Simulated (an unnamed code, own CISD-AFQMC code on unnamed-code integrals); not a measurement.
H2BNO, SMILES `NB=O` (charge 0, multiplicity 1).

Cartesian coordinates (Å):
```xyz
5

N     -0.5785    -0.0016     0.0187
B      0.8021     0.0023    -0.0251
O      2.0147     0.0056    -0.0634
H     -1.1156    -0.8492     0.0708
H     -1.1227     0.8429    -0.0010
```
Charge 0, multiplicity 1.

Frozen-core correlation energies in cc-pVDZ at a geometry from B3LYP-D3(BJ)/def2-TZVP, on an HF energy of -155.25372 Ha (<S^2> = 0.00). Wave-function levels are from the unnamed code, the walk from an own CISD-AFQMC code on the unnamed code integrals (time step 0.005/Ha, trial state from CCSD amplitudes, largest double 0.06).

```tsv
level	correlation energy (mHa)
MP2	-429.3
CCSD	-442.2
CCSD(T)	-455.3
CCSDT(Q)	-457.3
```

Q: What correlation energy does phaseless AFQMC give, and where does it lie among these levels?

A: -457.1 ± 0.4 mHa (one standard error). AFQMC minus each level: MP2 -27.8 mHa, CCSD -14.9 mHa, CCSD(T) -1.8 mHa, CCSDT(Q) +0.3 mHa.
